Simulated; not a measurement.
Unnamed-code run on MgCdS2 (P1, 4 atoms in the cell): self-consistent single point.

Method of the run: HSE06, default PAW files made with PBE (plane waves; the unnamed code).

```
MgCdS2
1.0
    3.80768     0.00000     0.00000
    0.00000     3.80768     0.00000
    0.00000     0.00000     5.38570
Mg Cd S
1 1 2
Direct
  0.50153   0.49151   0.50053
  0.01164   0.01110   0.99443
  0.99969   0.98966   0.50919
  0.48714   0.50773   0.99585
```

Reference input (self-consistent single point, DFT, HSE06, plane waves, default PAW files made with PBE): basis.ecutwfc = 420 eV; kpoints.mp_grid.grid = 4 4 3; kpoints.mp_grid.shift = 0.5 0.5 0.5; hamiltonian.xc = hse06; hamiltonian.pseudopotentials = {kind: paw} (the program's default PAW files); scf.occupations.method = fixed. This run's input differs from it in these lines:

Input for the unnamed code:
```diff
@@ -14,3 +14,3 @@
 kpoints:
-  mp_grid: { grid: [4, 4, 3], shift: [0.5, 0.5, 0.5] }
+  mp_grid: { grid: [6, 6, 4], shift: [0.5, 0.5, 0.5] }
 hamiltonian:
```

The program printed (abridged):

```
   [... inner SCF lines left out ...]
SCF 1 stopped early in 3 iterations: F = -11986.161048 eV  dr2 = 3.15e-5
Functional: x = pbe(κ = 0.804, μ = 0.2195149727645171) + 0.25 (exact − pbe) at short range (hse, ω = 0.20786987370883472 Å⁻¹), c = pbe(β = 0.06672455060314922); HSE06 as pw.x's `hse` composes it (authors' and Libxc's form: `xc: wpbeh`)
Exchange kernel: α = 0.2500, screened, ω = 0.2079 Å⁻¹, Wigner–Seitz truncation, v(0) = 1046.4971 eV·Å³, q-mesh 6×6×4, nearest image of the exchange supercell L = 21.54 Å, pair-density grid 18×18×24, without the augmentation charges, whose exchange [...]
SCF 2 stopped early in 6 iterations: F = -11991.544848 eV  dr2 = 1.38e-6
hybrid outer 1: dexx = +1.281e-2 eV, tail = 6.53e-5 eV
Exchange kernel: α = 0.2500, screened, ω = 0.2079 Å⁻¹, Wigner–Seitz truncation, v(0) = 1046.4971 eV·Å³, q-mesh 6×6×4, nearest image of the exchange supercell L = 21.54 Å, pair-density grid 18×18×24, without the augmentation charges, whose exchange [...]
SCF 3 converged in 5 iterations: F = -11991.544764 eV  dr2 = 3.20e-10
hybrid outer 2: dexx = +3.709e-7 eV, tail = 4.33e-8 eV, Δε = 4.40e-3 eV (about 1.72e-4 eV left of the loop's levels), ΔF = 2.53e-3 eV/Å (tail 8.48e-4)
hybrid SCF converged: 2 outer / 11 inner (+3 warm-up), last move |dexx| = 3.71e-7 eV, tail = 4.33e-8 eV
Stability not checked (fock_operator)
Free energy (F): -11991.544764 eV
Frozen-core exchange: fock
Internal energy: -11991.544764 eV  (E = F + TS)
E sigma→0 (E₀):  -11991.544764 eV
Fermi energy:    7.276136 eV
--- Forces (eV/Å), atoms counted from 1 ---
  atom   1  Mg    -0.00239465     0.02272165    -0.03134324
  atom   2  Cd    -0.23317825    -0.02995514     0.24437862
  atom   3  S     -0.07513914     0.07562305    -0.45401560
  atom   4  S      0.31085754    -0.06837121     0.24084230
--- Stress (GPa, compression-positive) ---
       -1.554430       0.078001       0.080583
        0.078002      -1.478272       0.002882
        0.080583       0.002882      -1.286985
  P = ⅓ Tr σ = -1.4399 GPa (-14.399 kbar)
  The stress holds the Pulay correction. Without it, at fixed plane waves, as pw.x and ABINIT print it: P = -1.5156 GPa
```

The run converged, with 14 iterations in all over 3 SCF loops. Against the reference run the free energy goes up by 7.6 meV/atom, the pressure goes from -1.54 to -1.44 GPa, the largest force moves little (0.472 to 0.466 eV/Å) and the gap on the mesh goes from 2.791 to 2.365 eV.

The starting cell comes from a database of computed structures (which also holds hypothetical and non-ambient phases and stackings), without a prior relaxation at this level. Its atoms were displaced at random from the sites of space group no. 123. The unnamed code's pressure includes its estimate of the finite-basis (Pulay) stress. The shifted mesh does not hold Γ, so a gap read on it misses any band edge there.

Cost on one core of a shared machine: roughly 5 min.
